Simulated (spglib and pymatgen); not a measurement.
# PdSeS structure problem

Space group P2₁2₁2₁ (No. 19); a = 5.6524 Å, b = 5.7695 Å, c = 8.3108 Å, α = 90.00°, β = 90.00°, γ = 90.00°

```json
[
 {"atom": "Pd", "site": "4a", "symmetry": "1", "x": "0.9938", "y": "0.0078", "z": "0.0007"},
 {"atom": "Se", "site": "4a", "symmetry": "1", "x": "0.1094", "y": "0.1137", "z": "0.4121"},
 {"atom": "S", "site": "4a", "symmetry": "1", "x": "0.6074", "y": "0.1165", "z": "0.0767"}
]
```

Task: Compute the powder pattern for Cu Kα radiation (λ = 1.54184 Å).

Result: Simulated powder pattern, Cu Kα, λ = 1.54184 Å (kinematic, ideal powder, no thermal factors, no anomalous dispersion; the 30 strongest lines at most, above 1 %, up to 2θ = 90°):

```json
[
 {"2θ (°)": "21.38", "d (Å)": "4.155", "I/Imax (%)": "100", "hkl": "(002)"},
 {"2θ (°)": "24.51", "d (Å)": "3.632", "I/Imax (%)": "30", "hkl": "(111)"},
 {"2θ (°)": "26.62", "d (Å)": "3.348", "I/Imax (%)": "17", "hkl": "(102)"},
 {"2θ (°)": "30.88", "d (Å)": "2.896", "I/Imax (%)": "15", "hkl": "(112)"},
 {"2θ (°)": "31.00", "d (Å)": "2.885", "I/Imax (%)": "22", "hkl": "(020)"},
 {"2θ (°)": "31.66", "d (Å)": "2.826", "I/Imax (%)": "23", "hkl": "(200)"},
 {"2θ (°)": "32.86", "d (Å)": "2.725", "I/Imax (%)": "7.7", "hkl": "(021)"},
 {"2θ (°)": "33.49", "d (Å)": "2.676", "I/Imax (%)": "4.9", "hkl": "(201)"},
 {"2θ (°)": "35.37", "d (Å)": "2.538", "I/Imax (%)": "10", "hkl": "(210)"},
 {"2θ (°)": "36.61", "d (Å)": "2.455", "I/Imax (%)": "13", "hkl": "(121)"},
 {"2θ (°)": "37.03", "d (Å)": "2.427", "I/Imax (%)": "6.1", "hkl": "(211)"},
 {"2θ (°)": "37.97", "d (Å)": "2.370", "I/Imax (%)": "22", "hkl": "(022)"},
 {"2θ (°)": "38.52", "d (Å)": "2.337", "I/Imax (%)": "22", "hkl": "(202)"},
 {"2θ (°)": "39.45", "d (Å)": "2.284", "I/Imax (%)": "37", "hkl": "(113)"},
 {"2θ (°)": "44.90", "d (Å)": "2.019", "I/Imax (%)": "12", "hkl": "(220)"},
 {"2θ (°)": "45.39", "d (Å)": "1.998", "I/Imax (%)": "12", "hkl": "(023)"},
 {"2θ (°)": "48.65", "d (Å)": "1.871", "I/Imax (%)": "10", "hkl": "(213)"},
 {"2θ (°)": "50.24", "d (Å)": "1.816", "I/Imax (%)": "20", "hkl": "(222)"},
 {"2θ (°)": "51.38", "d (Å)": "1.778", "I/Imax (%)": "29", "hkl": "(131)"},
 {"2θ (°)": "52.25", "d (Å)": "1.751", "I/Imax (%)": "25", "hkl": "(311)"},
 {"2θ (°)": "54.42", "d (Å)": "1.686", "I/Imax (%)": "5.5", "hkl": "(024)"},
 {"2θ (°)": "54.84", "d (Å)": "1.674", "I/Imax (%)": "5.0", "hkl": "(204)"},
 {"2θ (°)": "59.66", "d (Å)": "1.550", "I/Imax (%)": "6.1", "hkl": "(321)"},
 {"2θ (°)": "60.21", "d (Å)": "1.537", "I/Imax (%)": "22", "hkl": "(115)"},
 {"2θ (°)": "60.89", "d (Å)": "1.521", "I/Imax (%)": "9.2", "hkl": "(133)"},
 {"2θ (°)": "61.67", "d (Å)": "1.504", "I/Imax (%)": "9.0", "hkl": "(313)"},
 {"2θ (°)": "64.34", "d (Å)": "1.448", "I/Imax (%)": "8.1", "hkl": "(224)"},
 {"2θ (°)": "85.19", "d (Å)": "1.139", "I/Imax (%)": "7.9", "hkl": "(117)"},
 {"2θ (°)": "86.97", "d (Å)": "1.120", "I/Imax (%)": "8.5", "hkl": "(151)"},
 {"2θ (°)": "89.03", "d (Å)": "1.100", "I/Imax (%)": "8.5", "hkl": "(511)"}
]
```

Coordinates from mp-1219871 of the Materials Project (computed, not measured). Worked out with spglib and pymatgen to 0.01 Å.
